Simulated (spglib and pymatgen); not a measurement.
TaW: orthorhombic, a = 3.2283 Å, b = 4.6140 Å, c = 4.5214 Å, α = 90.00°, β = 90.00°, γ = 90.00°.

Task: Give the spacings of the planes (130) and (-1 0 3) and the angle between them.

Result: d(130) = 1.388 Å, d(-1 0 3) = 1.366 Å, angle between normals 100.5°; both lie in the zone [3 -1 1].

Task: Give the spacings of the planes (-2 2 1) and (-1 -1 3) and the angle between them.

Result: d(-2 2 1) = 1.269 Å, d(-1 -1 3) = 1.309 Å, angle between normals 66.0°; both lie in the zone [754].

Task: Compute d for (-1 -1 3) and (3 -2 3) and their interplanar angle.

Result: d(-1 -1 3) = 1.309 Å, d(3 -2 3) = 0.819 Å, angle between normals 74.7°; both lie in the zone [3 12 5].

Structure: Materials Project mp-1217811, relaxed with DFT. Worked out with spglib and pymatgen to 0.01 Å.
